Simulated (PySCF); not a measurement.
Gas-phase reaction: SiCl3NH2 + 3 NH3 ⇌ 2 N2H2 + 3 HCl + SiH4

Computed with PySCF and rigid-rotor harmonic-oscillator thermochemistry at 1 bar. † marks an energy on the PBE0/def2-TZVP geometry and frequencies; other levels use their own. 6-31G* has spherical d functions here. All species are closed-shell singlets. B3LYP is the form with VWN-RPA correlation. SiCl3NH2: computed as isolated molecules; such fragments, hydroxides, amides, oligomers or adducts are transient or little studied in the gas. The harmonic model lacks anharmonicity and excited electronic states, which grow with temperature; levels with a mode under 35 cm⁻¹ are left out. Internal rotation in SiCl3NH2 is treated as a harmonic vibration of one conformer, which makes the entropy rough.

```json
[
 {"level": "B3LYP/6-31G*", "ΔE electronic, kJ": "836", "ΔH°(298 K), kJ": "770", "ΔS°(298 K), J/K": "266", "ΔG°(800 K), kJ": "561"},
 {"level": "BLYP/def2-TZVP†", "ΔE electronic, kJ": "839", "ΔH°(298 K), kJ": "775", "ΔS°(298 K), J/K": "264", "ΔG°(800 K), kJ": "567"},
 {"level": "HF/def2-TZVP†", "ΔE electronic, kJ": "895", "ΔH°(298 K), kJ": "831", "ΔS°(298 K), J/K": "264", "ΔG°(800 K), kJ": "623"},
 {"level": "M06-2X/def2-TZVP†", "ΔE electronic, kJ": "967", "ΔH°(298 K), kJ": "903", "ΔS°(298 K), J/K": "264", "ΔG°(800 K), kJ": "695"},
 {"level": "PBE/def2-SVP", "ΔE electronic, kJ": "855", "ΔH°(298 K), kJ": "792", "ΔS°(298 K), J/K": "262", "ΔG°(800 K), kJ": "585"},
 {"level": "PBE0/def2-QZVP†", "ΔE electronic, kJ": "961", "ΔH°(298 K), kJ": "897", "ΔS°(298 K), J/K": "264", "ΔG°(800 K), kJ": "689"},
 {"level": "r2SCAN/def2-TZVP†", "ΔE electronic, kJ": "965", "ΔH°(298 K), kJ": "901", "ΔS°(298 K), J/K": "264", "ΔG°(800 K), kJ": "693"}
]
```
ΔH° is lowest at B3LYP/6-31G* and highest at M06-2X/def2-TZVP†. No reference value is set beside these.
